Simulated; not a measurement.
Input (CCSDT(Q)/cc-pVTZ):

Input for the program:
```yaml
crystal:
  periodic: [false, false, false]
  atoms:
    - {symbol: Ge, position_ang: [-1.23988056, 0.09646322, -0.02172866]}
    - {symbol: Ge, position_ang: [1.19078643, -0.12054210, -0.00467698]}
    - {symbol: H, position_ang: [-1.71185092, 1.49527847, -0.48818267]}
    - {symbol: H, position_ang: [-1.87582813, -0.19626248, 1.35917749]}
    - {symbol: H, position_ang: [1.57356472, -1.54740847, 0.42332836]}
    - {symbol: H, position_ang: [1.84805064, 0.87959144, 0.96943908]}
    - {symbol: H, position_ang: [1.73707592, 0.13932522, -1.41878171]}
basis:
  gaussian:
    orbitals: cc-pVTZ
magnetization: {spin_polarized: true, initial_magnetization: 1}
correlation: {method: ccsdt_q, electrons: outside_noble_gas}
```

Output:

```
Functional definition: HF
integrals: 1.02 GiB planned
1913 factors; integrals over basis functions are off by at most 2.0e-7 eV
mean field: 1.24 GiB planned
mean field evaluation 1: about -113026.5528 eV, gradient 9.3e0 eV
mean field evaluation 2: about -113026.5572 eV, gradient 9.3e0 eV
mean field evaluation 4: about -113027.6889 eV, gradient 1.5e0 eV
mean field evaluation 8: about -113027.7080 eV, gradient 1.5e-3 eV
mean field evaluation 16: about -113027.6997 eV, gradient 1.5e-1 eV
mean field -113027.70795208 eV, -4153.6916543067 hartree, gradient 4.5e-6 eV, S^2 0.757906; 0 other end points of the search recorded, 0 dependent functions left out
28 core orbitals not correlated
reference -113027.70795208 eV, -4153.6916543067 hartree; 7, 6 occupied and 121, 122 virtual orbitals, 1913 factors
second order -6.19369822 eV of doubles, -0.00000000 eV of singles
coupled cluster: 10.83 GiB planned
cycle   1  -7.05221873 eV  change   -8.6e-1 eV  update   8.3e-2
cycle   2  -7.59021082 eV  change   -5.4e-1 eV  update   3.5e-2
cycle   3  -7.65391145 eV  change   -6.4e-2 eV  update   1.4e-2
cycle   4  -7.64430791 eV  change    9.6e-3 eV  update   5.3e-3
cycle   5  -7.64784653 eV  change   -3.5e-3 eV  update   1.9e-3
cycle   6  -7.64790029 eV  change   -5.4e-5 eV  update   9.0e-4
cycle   7  -7.64725762 eV  change    6.4e-4 eV  update   4.1e-4
cycle   8  -7.64758410 eV  change   -3.3e-4 eV  update   2.0e-4
cycle   9  -7.64774668 eV  change   -1.6e-4 eV  update   7.8e-5
cycle  10  -7.64763928 eV  change    1.1e-4 eV  update   3.8e-5
cycle  11  -7.64764970 eV  change   -1.0e-5 eV  update   2.0e-5
cycle  12  -7.64765126 eV  change   -1.6e-6 eV  update   8.5e-6
cycle  13  -7.64766252 eV  change   -1.1e-5 eV  update   4.4e-6
cycle  14  -7.64766564 eV  change   -3.1e-6 eV  update   2.0e-6
cycle  15  -7.64766495 eV  change    6.9e-7 eV  update   9.6e-7
cycle  16  -7.64766398 eV  change    9.8e-7 eV  update   4.5e-7
perturbative correction -0.00818701 eV, -0.0003008671 hartree
Total energy: -113035.36380306 eV, -4153.9730016411 hartree
```
